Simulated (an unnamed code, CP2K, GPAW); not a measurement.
# One structure in several programs: AlAu₂ (P1, 3 atoms in the cell)

Self-consistent single point, at a second geometry (lattice scaled by 0.98). First geometry:

```xyz
3
Lattice="-1.6715 1.6715 4.3991 1.6715 -1.6715 4.3991 1.6715 1.6715 -4.3991" Properties=species:S:1:pos:R:3 pbc="T T T"
Al     0.0139     0.0356     0.0233
Au     0.0658     0.0185     5.7689
Au    -0.0798    -0.0541     3.0059
```

Shared settings, as the unnamed code writes them: kpoints.mp_grid.grid = 6 6 8; scf.occupations.method = gaussian; scf.occupations.width = 0.1 eV. Potentials and cutoffs stand in the table.

```json
[
 {"code": "unnamed code", "model": "LDA (PW92), PAW files made with PBE", "ΔF from the first geometry (meV/atom)": "-2.7", "pressure (GPa)": "4.84", "largest force (eV/Å)": "0.727", "cutoff": "420 eV"},
 {"code": "GPAW", "model": "LDA (Perdew-Wang 92), GPAW PAW datasets LDA (gpaw-data 1.0.1)", "ΔF from the first geometry (meV/atom)": "9.7", "pressure (GPa)": "7.22", "largest force (eV/Å)": "0.794", "cutoff": "550 eV"},
 {"code": "CP2K", "model": "LDA (Pade form), GPW, DZVP-MOLOPT-SR-GTH basis, GTH-PADE potentials (GTH_POTENTIALS)", "ΔF from the first geometry (meV/atom)": "24.7", "pressure (GPa)": "9.97", "largest force (eV/Å)": "0.871", "cutoff": "grid 500 Ry"}
]
```

Size of the force on each atom (eV/Å): Sizes of forces hide their directions.

| code | Al1 | Au2 | Au3 |
|---|---|---|---|
| unnamed code | 0.248 | 0.553 | 0.727 |
| GPAW | 0.260 | 0.611 | 0.794 |
| CP2K | 0.273 | 0.678 | 0.871 |

On the unnamed code's run: spin-orbit coupling is off.

The spread over the programs that give each value: ΔF from the first geometry within 27.4 meV/atom; pressure within 5.13 GPa; largest force within 0.144 eV/Å.

CP2K uses small atom-centred bases, whose incompleteness enters pressures, forces and empty levels differently from a plane-wave cutoff. The unnamed code's pressure is given at a fixed set of plane waves, as the other plane-wave codes print theirs; with its correction for the finite basis it is 4.88 GPa. In the force vectors, CP2K (by 0.111) lies more than 0.08 eV/Å from the median of the plane-wave programs.

The starting cell comes from a database of computed structures (which also holds hypothetical and non-ambient phases and stackings), without a prior relaxation at this level. Its atoms were displaced at random from the sites of space group no. 139. For this run, on top of that: lattice scaled by 0.98.

Left out of this page: Elk (not drawn, or without a comparable value).

Keys are those of the unnamed code.
